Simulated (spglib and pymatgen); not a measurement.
```cif
data_Co4Dy2In2
_chemical_formula_sum 'Dy2 In2 Co4'
_space_group_name_H-M_alt 'Pmma'
_space_group_IT_number 51
_space_group_name_Hall '-P 2a 2a'
_cell_length_a 5.00969
_cell_length_b 4.01588
_cell_length_c 7.13538
_cell_angle_alpha 90.000
_cell_angle_beta 90.000
_cell_angle_gamma 90.000
loop_
_space_group_symop_operation_xyz
  'x, y, z'
  '-x, -y, -z'
  '-x+1/2, -y, z'
  'x+1/2, y, -z'
  'x+1/2, -y, -z'
  '-x+1/2, y, z'
  '-x, y, -z'
  'x, -y, z'
loop_
_atom_site_label
_atom_site_type_symbol
_atom_site_symmetry_multiplicity
_atom_site_Wyckoff_symbol
_atom_site_fract_x
_atom_site_fract_y
_atom_site_fract_z
_atom_site_occupancy
Dy1 Dy 2 f 0.25000 0.50000 0.72043 1
In1 In 2 e 0.25000 0.00000 0.35185 1
Co1 Co 2 a 0.00000 0.00000 0.00000 1
Co2 Co 2 f 0.25000 0.50000 0.09125 1
```

### Question
Decompose the zone-centre vibrations into irreducible representations and say which are IR or Raman active.

### Answer
Point group mmm, 8 atoms in the primitive cell, 24 modes. Γ = 3Ag + 3B2g + 3B3g + Au + 5B1u + 4B2u + 5B3u. Acoustic: B1u + B2u + B3u. IR active: 4B1u + 3B2u + 4B3u. Raman active: 3Ag + 3B2g + 3B3g. Silent: Au. (Labels as in phonopy's character tables, standard setting.)

Structure: Materials Project mp-1095190, relaxed with DFT. By spglib and pymatgen, symprec 0.01 Å.
